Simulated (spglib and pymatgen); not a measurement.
Simulated powder pattern, Fe Kα, λ = 1.93735 Å (kinematic, ideal powder, no thermal factors, no anomalous dispersion; the 14 strongest lines at most, above 1 %, up to 2θ = 90°):

```
2θ (°)  I/Imax (%)
------  ----------
12.54           50
31.15          100
35.98           11
38.25           14
42.47           52
46.46           21
51.81           26
51.88           22
58.76           18
60.13           41
70.60           10
75.16           19
79.17           15
82.13           13
```

Question: Which structure gives this pattern?
A) LiCrO2, R-3m, hexagonal axes (No. 166), a = b = 2.9193 Å, c = 14.2527 Å, α = β = 90.00°, γ = 120.00°
B) Li3BrO, Pm-3m (No. 221), a = b = c = 3.9486 Å, α = β = γ = 90.00°
C) CrBrO, Pmmn, origin choice 1 (No. 59), a = 3.3527 Å, b = 3.9488 Å, c = 8.8693 Å, α = β = γ = 90.00°
D) VBrO, Pmmn, origin choice 1 (No. 59), a = 3.4282 Å, b = 3.7769 Å, c = 8.7053 Å, α = β = γ = 90.00°

Answer: C, CrBrO, Pmmn, origin choice 1 (No. 59), a = 3.3527 Å, b = 3.9488 Å, c = 8.8693 Å, α = β = γ = 90.00°

Other candidates: LiCrO2, DFT-relaxed, Materials Project mp-18793; VBrO, DFT-relaxed, Materials Project mp-27841; Li3BrO, DFT-relaxed, Materials Project mp-28593.

The structure is the DFT-relaxed one (GGA, GGA+U or r2SCAN) of Materials Project entry mp-27842. Worked out with spglib and pymatgen to 0.01 Å.
